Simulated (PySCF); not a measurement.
Gas-phase reaction: SiCl2F2 ⇌ SiCl2 + F2

Energies from PySCF, thermal terms from the rigid-rotor harmonic-oscillator model, ideal gas at 1 bar. † marks an energy on the PBE0/def2-TZVP geometry and frequencies; other levels use their own. CCSD(T) freezes the core. All species are closed-shell singlets. B3LYP is the form with VWN-RPA correlation. CCSD(T) isn't extrapolated to the basis-set limit; its ΔH°(298 K) is 901.4 kJ in def2-SVP and 955.7 kJ in def2-TZVPP. The harmonic model lacks anharmonicity and excited electronic states, which grow with temperature; levels with a mode under 35 cm⁻¹ are left out.

ΔH° and ΔS° at 298 K: B3LYP/def2-TZVP† 924 kJ, 161 J/K; CCSD(T)/def2-SVP† 901 kJ, 161 J/K; PBE/def2-SVP 858 kJ, 160 J/K; PBE/def2-TZVP† 889 kJ, 161 J/K; PBE0/def2-TZVP 942 kJ, 161 J/K.

### Question
With the heat capacities included, give log10 K (1 bar) at 800, 1000, 1400, 1800, 2000 K from B3LYP/def2-TZVP†, CCSD(T)/def2-SVP†, PBE/def2-SVP, PBE/def2-TZVP†, PBE0/def2-TZVP.

### Answer
```json
[
 {"T (K)": "800", "B3LYP/def2-TZVP†": "-52.0", "CCSD(T)/def2-SVP†": "-50.5", "PBE/def2-SVP": "-47.8", "PBE/def2-TZVP†": "-49.7", "PBE0/def2-TZVP": "-53.2"},
 {"T (K)": "1000", "B3LYP/def2-TZVP†": "-40.0", "CCSD(T)/def2-SVP†": "-38.8", "PBE/def2-SVP": "-36.7", "PBE/def2-TZVP†": "-38.2", "PBE0/def2-TZVP": "-40.9"},
 {"T (K)": "1400", "B3LYP/def2-TZVP†": "-26.3", "CCSD(T)/def2-SVP†": "-25.5", "PBE/def2-SVP": "-24.0", "PBE/def2-TZVP†": "-25.0", "PBE0/def2-TZVP": "-27.0"},
 {"T (K)": "1800", "B3LYP/def2-TZVP†": "-18.8", "CCSD(T)/def2-SVP†": "-18.1", "PBE/def2-SVP": "-16.9", "PBE/def2-TZVP†": "-17.8", "PBE0/def2-TZVP": "-19.3"},
 {"T (K)": "2000", "B3LYP/def2-TZVP†": "-16.1", "CCSD(T)/def2-SVP†": "-15.6", "PBE/def2-SVP": "-14.5", "PBE/def2-TZVP†": "-15.2", "PBE0/def2-TZVP": "-16.6"}
]
```
